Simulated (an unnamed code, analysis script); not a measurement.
Computed results, one entry a study.

```json
{"subject": "Energy of spin spirals in MnPt", "lattice_ang": [[2.83, 0.0, 0.0], [0.0, 2.83, 0.0], [0.0, 0.0, 3.66]], "atoms": [["Mn", 0.0, 0.0, 0.0], ["Pt", 0.5, 0.5, 0.5]], "method": "PBE, PAW set soft_1; spin spirals by the generalised Bloch theorem, no spin–orbit coupling (and 2 further levels or steps)", "program": "unnamed code and analysis script 1", "settings_of_one_run": "cutoff 420 eV, 16×16×12 k-mesh, Fermi-Dirac occupations, smearing width 0.05 eV, cone angle 90 °, wavevectors 12, starting moments 3.73 0 μB", "notes": "No spin model is given, since the check failed: at q = (0.5, 0.5, 0.5) the fit predicted -399 meV and the run gave -266. In doubt: the program’s search for lower states was switched off, so a lower magnetic state than those reached may exist.", "results": {"lowest_point_of_the_path": "q = (0.5, 0.5, 0), -347 meV a magnetic atom from q = 0", "highest_point": "0 meV a magnetic atom"}}
```

Measured cost of this study's runs, whether or not they are used above (unnamed code, MnPt, 2 atoms, cutoff 420 eV), on shared hosts:

| run | level | k-mesh | hardware | runs | wall time |
| --- | --- | --- | --- | --- | --- |
| SCF | PBE, spin-polarised | 10×10×8 | 1 thread of Arm Neoverse V2 | 1 | 11 s |
| SCF, from a saved state | PBE, spin-polarised | 14×14×11 | 2 threads of Arm Neoverse V2 | 1 | 4.8 s |
| SCF, from a saved state | PBE, spin spiral | 16×16×12 | 1 thread of Arm Neoverse V2 | 12 | 79 s to 5.7 min each |
| SCF, from a saved state | PBE, spin spiral | 16×16×12 | 2 threads of Arm Neoverse V2 | 1 | 2.5 min |

Each time is that of one step. Some steps read the files of earlier runs, which need not all be listed here.

[Logs and program files are shortened in this print: banners, set-up blocks, solver, clock and traceback lines can be left out without a mark of their own.]

[Logs are printed without paths, hosts, clocks, repeated set-up lines and the standing remarks that a program may print on its own settings, such as how far it seeks lower states.]

[Hosts, paths, dates, database ids (printed as entryN), source tags and the programs' standing remarks are cut or masked in the printed files.]
